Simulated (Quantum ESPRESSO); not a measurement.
```xyz
11
Lattice="3.9104 0.0000 0.0000 0.0000 3.9104 0.0000 0.0000 0.0000 11.3145" Properties=species:S:1:pos:R:3 pbc="T T T"
Rb     1.9552     1.9552     5.6572
La     1.9552     1.9552     0.0000
Ta     0.0000     0.0000     2.3045
Ta     0.0000     0.0000     9.0099
O      0.0000     0.0000     0.0000
O      0.0000     1.9552     1.8736
O      0.0000     1.9552     9.4409
O      1.9552     0.0000     1.8736
O      1.9552     0.0000     9.4409
O      0.0000     0.0000     4.1069
O      0.0000     0.0000     7.2075
```
The cell comes from the Materials Project (a computed structure). It is RbLaTa2O7 in P4/mmm; whether this form has been observed was not checked. Stability against distortions was not tested. Forces on the atoms reach 0.32 eV/Å at this level. The run has no spin polarisation.

A lattice sum over point charges, one formal value an element (Rb +1, La +3, Ta +5, O -2), with no Sternheimer factor, costs far less than a self-consistent run. Taken along the main axis of each site's self-consistent tensor, it gives:

| site | V along that axis, point charges (a.u.) |
|---|---|
| Rb (atom 1) | 0.030 |
| La (atom 2) | -0.003 |
| Ta (atoms 3, 4) | -0.035 |
| O1 (atom 5) | 0.102 |
| O2 (atoms 6, 7, 8, 9) | -0.122 |
| O3 (atoms 10, 11) | 0.216 |

Q: How do the values of the PAW reconstruction of the field gradient on a scalar-relativistic PBE ground state (a modified build of Quantum ESPRESSO, JTH datasets) compare?

A: 
```tsv
site	Vzz, PAW (a.u.)	PAW over point charges
Rb	0.180	6.1
La	0.424	–
Ta	-0.708	20
O1	0.033	0.3
O2	-0.269	2.2
O3	-0.494	-2.3
```
Along that axis the sign differs on O3.  Cores are frozen. Against all-electron runs on small test molecules, this scheme's |Vzz| missed by −2 to +6 % on O. Rb, La, Ta had no test against all-electron runs. Spin–orbit coupling is left out, a limit on La, Ta.
